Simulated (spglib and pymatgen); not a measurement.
```cif
data_Br4O16Tb4W4
_chemical_formula_sum 'Tb4 W4 Br4 O16'
_space_group_name_H-M_alt 'P-1'
_space_group_IT_number 2
_space_group_name_Hall '-P 1'
_cell_length_a 7.00721
_cell_length_b 7.34944
_cell_length_c 11.12948
_cell_angle_alpha 104.716
_cell_angle_beta 107.859
_cell_angle_gamma 93.429
loop_
_atom_site_label
_atom_site_type_symbol
_atom_site_symmetry_multiplicity
_atom_site_Wyckoff_symbol
_atom_site_fract_x
_atom_site_fract_y
_atom_site_fract_z
_atom_site_occupancy
Tb1 Tb 2 i 0.34620 0.88190 0.26920 1
Tb2 Tb 2 i 0.61560 0.34410 0.23210 1
W1 W 2 i 0.27000 0.18680 0.86690 1
W2 W 2 i 0.23000 0.40930 0.37290 1
Br1 Br 2 i 0.73740 0.00340 0.48130 1
Br2 Br 2 i 0.80710 0.28150 0.01870 1
O1 O 2 i 0.34040 0.27070 0.04340 1
O2 O 2 i 0.00190 0.87080 0.20690 1
O3 O 2 i 0.62910 0.64260 0.20050 1
O4 O 2 i 0.60320 0.01760 0.18240 1
O5 O 2 i 0.03980 0.64940 0.67240 1
O6 O 2 i 0.28240 0.59080 0.29940 1
O7 O 2 i 0.33170 0.49710 0.55150 1
O8 O 2 i 0.34460 0.20760 0.29850 1
```

### Question
Decompose the zone-centre vibrations into irreducible representations and say which are IR or Raman active.

### Answer
Point group -1, 28 atoms in the primitive cell, 84 modes. Γ = 42Ag + 42Au. Acoustic: 3Au. IR active: 39Au. Raman active: 42Ag. Silent: none. (Labels as in phonopy's character tables, standard setting.)

Structure: Materials Project mp-1192573, relaxed with DFT. By spglib and pymatgen, symprec 0.01 Å.
